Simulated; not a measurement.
# Quick settings and what they miss: YNi5 (P1, 6 atoms in the cell)

Self-consistent single point.

```
CELL_PARAMETERS angstrom
      4.84287     0.00000     0.00000
     -2.42143     4.19405     0.00000
      0.00000     0.00000     3.90626
ATOMIC_POSITIONS crystal
  Y  0.99131 0.99755 0.02174
  Ni 0.00285 0.49991 0.48971
  Ni 0.48086 0.98235 0.47841
  Ni 0.53174 0.51297 0.53406
  Ni 0.34592 0.67904 0.00582
  Ni 0.64733 0.32818 0.97026
```
Moments meant for the start (each program seeds them in its own way; μB, in the order of the atoms Y Ni Ni Ni Ni Ni): 0.0 2.0 2.0 2.0 2.0 2.0.

Computed with PBEsol, PAW files made with PBE (plane waves).

Base settings: basis.ecutwfc = 420 eV; kpoints.mp_grid.grid = 5 5 5; kpoints.mp_grid.shift = 0.5 0.5 0.5; hamiltonian.xc = pbesol; hamiltonian.pseudopotentials = {kind: paw} (the program's default PAW files); magnetization.spin_polarized = true; scf.occupations.method = cold; scf.occupations.width = 0.2 eV.

Tight run (finer mesh or higher cutoff; not a proven limit): basis.ecutwfc: 420 eV → 590 eV; kpoints.mp_grid.grid: 5 5 5 → 7 7 7; scf.convergence.dr2_threshold: default (1e-07 eV) → 1e-09 eV. It gave Fermi level (on the code's own zero) 15.98 eV; pressure 0.34 GPa; largest force (vector length) 2.775 eV/Å; size of the cell's spin moment 1.47 μB.

Quick runs, as changes from the base:
- A: the base itself
- B: basis.ecutwfc: 420 eV → 295 eV; kpoints.mp_grid.grid: 5 5 5 → 4 4 4; scf.convergence.dr2_threshold: default (1e-07 eV) → 0.001 eV

Energies are extrapolated to zero smearing width, which holds to low order in the width alone.

The count of work is k-points × plane waves × bands × iterations; it is no time. Core times come from one kind of shared machine and are given to one figure; runs under 30 s give none.

Pressures in the table are the program's without its Pulay estimate, at a fixed set of plane waves; the tight run's value above holds the estimate.

The starting cell comes from a database of computed structures (which also holds hypothetical and non-ambient phases and stackings), without a prior relaxation at this level. Its atoms were displaced at random from the sites of space group no. 191. The moments shrank to a small part of their start, a low-spin state that need not be the lowest. In the base run, forces exceed 1 eV/Å.

| run | energy less tight (meV/atom) | pressure less tight (GPa) | largest miss in a force vector (eV/Å) | count of work / tight | core time / tight (rough) |
|---|---|---|---|---|---|
| A | 2.5 | -0.08 | 0.024 | 0.18 | 0.2 |
| B | 366.1 | -38.06 | 0.066 | 0.032 | 0.06 |

Among the runs at the tight run's level, the energy misses run from 2.5 to 366.1 meV/atom.

Left out of this page: 4 runs of the series outside the window shown, repeating another row's setting, or not comparable.

Keys are those of the program.
